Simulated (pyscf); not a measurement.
H₃Si–NH–SiH₃ (SMILES [SiH3]N[SiH3]) + H₃Si–SiH₃ (SMILES [SiH3][SiH3]) → H₃Si–N(SiH₃)–SiH₃ (SMILES [SiH3]N([SiH3])[SiH3]) + SiH₄ (SMILES [SiH4]) (four-centre exchange; singlet surface; H–N, Si–Si broken, N–Si, H–Si formed). Optimised with ωB97X-D3(BJ)/def2-SVP in PySCF. Rate constants from transition-state theory, ωB97M-D3(BJ)/def2-TZVP energies (ideal gas, 1 atm, RRHO with modes under 100 cm⁻¹ raised to 100, one conformer, R ln 2 for chiral ones without a mode under 150 cm⁻¹; no tunnelling), k in cm³ molecule⁻¹ s⁻¹.

| T (K) | 1000/T | log10 k |
|---|---|---|
| 298 | 3.354 | -45.04 |
| 600 | 1.667 | -29.32 |
| 900 | 1.111 | ? |
| 1200 | 0.833 | -21.10 |

**Question.** Fit an Arrhenius line to the three values, give the activation energy, and predict k at 900 K.

**Answer.** Least squares gives log10 k = -13.34 − 9.47 × 1000/T, so Ea = 9.47 × ln 10 × 1.987 = 43.3 kcal/mol, against an electronic barrier of 42.0. At 900 K the line gives -23.86; the computed value is -23.92 (ΔG‡ = 75.3 kcal/mol), close to the line. On the reactant side the descent ends in a complex, 4.9 kcal/mol under the separated species and 46.4 kcal/mol under the saddle at ωB97X-D3(BJ)/def2-TZVP. At the saddle there is also a short Si–Si contact that neither side keeps. One saddle was located; it need not be the lowest between these sides.
